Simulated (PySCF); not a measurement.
Gas-phase reaction: 2 CH₃SiH₂ = Si₂H₆ + C₂H₄

Energies from PySCF, thermal terms from the rigid-rotor harmonic-oscillator model, ideal gas at 1 bar. † marks an energy on the PBE0/def2-TZVP geometry and frequencies; other levels use their own. MP2 and CCSD(T) freeze the core. 6-31G* has spherical d functions here. Open shells (unrestricted): CH₃SiH₂ (multiplicity 2); the rest are closed-shell singlets. B3LYP is the form with VWN-RPA correlation. CH₃SiH₂: computed as isolated molecules; such fragments, hydroxides, amides, oligomers or adducts are transient or little studied in the gas. MP2 isn't extrapolated to the basis-set limit; its ΔH°(298 K) is -134.8 kJ in def2-SVP and -139.5 kJ in def2-TZVPP. CCSD(T) isn't extrapolated to the basis-set limit; its ΔH°(298 K) is -153.6 kJ in def2-SVP and -154.8 kJ in def2-TZVPP. The harmonic model lacks anharmonicity and excited electronic states, which grow with temperature; levels with a mode under 35 cm⁻¹ are left out. Internal rotation in CH₃SiH₂, Si₂H₆ is treated as a harmonic vibration of one conformer, which makes the entropy rough.

ΔH° and ΔS° at 298 K: B3LYP/6-31G* -146 kJ, -44 J/K; B3LYP/def2-TZVP† -152 kJ, -43 J/K; CCSD(T)/def2-TZVPP† -155 kJ, -43 J/K; M06-2X/def2-TZVP† -134 kJ, -43 J/K; MP2/def2-SVP† -135 kJ, -43 J/K.

With the heat capacities included, give log10 K (1 bar) at 500, 600, 1000, 1800, 2000 K from B3LYP/6-31G*, B3LYP/def2-TZVP†, CCSD(T)/def2-TZVPP†, M06-2X/def2-TZVP†, MP2/def2-SVP†.


```json
[
 {"T (K)": "500", "B3LYP/6-31G*": "12.9", "B3LYP/def2-TZVP†": "13.6", "CCSD(T)/def2-TZVPP†": "13.9", "M06-2X/def2-TZVP†": "11.7", "MP2/def2-SVP†": "11.8"},
 {"T (K)": "600", "B3LYP/6-31G*": "10.4", "B3LYP/def2-TZVP†": "11.0", "CCSD(T)/def2-TZVPP†": "11.2", "M06-2X/def2-TZVP†": "9.4", "MP2/def2-SVP†": "9.5"},
 {"T (K)": "1000", "B3LYP/6-31G*": "5.3", "B3LYP/def2-TZVP†": "5.7", "CCSD(T)/def2-TZVPP†": "5.8", "M06-2X/def2-TZVP†": "4.7", "MP2/def2-SVP†": "4.8"},
 {"T (K)": "1800", "B3LYP/6-31G*": "2.0", "B3LYP/def2-TZVP†": "2.2", "CCSD(T)/def2-TZVPP†": "2.3", "M06-2X/def2-TZVP†": "1.7", "MP2/def2-SVP†": "1.7"},
 {"T (K)": "2000", "B3LYP/6-31G*": "1.6", "B3LYP/def2-TZVP†": "1.8", "CCSD(T)/def2-TZVPP†": "1.8", "M06-2X/def2-TZVP†": "1.3", "MP2/def2-SVP†": "1.3"}
]
```
